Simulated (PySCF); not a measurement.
Gas-phase reaction: 3 SnHCl + 6 H = SnHCl3 + 2 SnH4

Computed with PySCF and rigid-rotor harmonic-oscillator thermochemistry at 1 bar. † marks an energy on the PBE0/def2-TZVP geometry and frequencies. CCSD(T) freezes the core. Open shells (unrestricted): H (multiplicity 2); the rest are closed-shell singlets. B3LYP is the form with VWN-RPA correlation. Sn: scalar-relativistic def2 core potential, no spin-orbit coupling. SnHCl, SnHCl3: computed as isolated molecules; such fragments, hydroxides, amides, oligomers or adducts are transient or little studied in the gas. CCSD(T) isn't extrapolated to the basis-set limit; its ΔH°(298 K) is -1370.1 kJ in def2-SVP and -1419.8 kJ in def2-TZVPP. The harmonic model lacks anharmonicity and excited electronic states, which grow with temperature; levels with a mode under 35 cm⁻¹ are left out. Soft modes under 120 cm⁻¹ make the harmonic entropy rough for SnHCl3.

ΔH° and ΔS° at 298 K: B3LYP/def2-TZVP† -1344 kJ, -707 J/K; CCSD(T)/def2-SVP† -1370 kJ, -707 J/K; CCSD(T)/def2-TZVPP† -1420 kJ, -707 J/K; HF/def2-TZVP† -1090 kJ, -707 J/K.

**Question.** With the heat capacities included, give log10 K (1 bar) at 500, 800, 1200, 1400, 2000 K from B3LYP/def2-TZVP†, CCSD(T)/def2-SVP†, CCSD(T)/def2-TZVPP†, HF/def2-TZVP†.

**Answer.** 
```json
[
 {"T (K)": "500", "B3LYP/def2-TZVP†": "103.1", "CCSD(T)/def2-SVP†": "105.8", "CCSD(T)/def2-TZVPP†": "111.0", "HF/def2-TZVP†": "76.6"},
 {"T (K)": "800", "B3LYP/def2-TZVP†": "49.8", "CCSD(T)/def2-SVP†": "51.5", "CCSD(T)/def2-TZVPP†": "54.8", "HF/def2-TZVP†": "33.3"},
 {"T (K)": "1200", "B3LYP/def2-TZVP†": "20.1", "CCSD(T)/def2-SVP†": "21.2", "CCSD(T)/def2-TZVPP†": "23.4", "HF/def2-TZVP†": "9.0"},
 {"T (K)": "1400", "B3LYP/def2-TZVP†": "11.6", "CCSD(T)/def2-SVP†": "12.6", "CCSD(T)/def2-TZVPP†": "14.4", "HF/def2-TZVP†": "2.1"},
 {"T (K)": "2000", "B3LYP/def2-TZVP†": "-3.7", "CCSD(T)/def2-SVP†": "-3.0", "CCSD(T)/def2-TZVPP†": "-1.7", "HF/def2-TZVP†": "-10.3"}
]
```
